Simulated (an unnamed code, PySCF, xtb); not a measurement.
Bonds broken one at a time in the series Al CH3-H. Isolated molecules, 0 K electronic values unless said otherwise. Strings in code marks are SMILES.

Quantity: homolytic bond dissociation enthalpy at 298 K (no spin–orbit term), in kcal/mol. Thermal and zero-point terms are GFN2-xTB rigid-rotor harmonic values (xtb).

Level 1: PBE-D3(BJ)/def2-TZVP // PBE0-D4/def2-TZVP (PySCF)
Level 2: M06-2X/6-31G* // PBE0-D4/def2-TZVP (PySCF)
Level 3: PBE/6-31G* // PBE0-D4/def2-TZVP (PySCF)
Level 4: HF/cc-pVTZ // PBE0-D4/def2-TZVP (unnamed code)

```tsv
species	level 1	level 2	level 3	level 4
C–Al bond of `[CH3][AlH2]`, giving `[AlH2]` and `[CH3]`	79.8	81.6	79.3	54.6
```
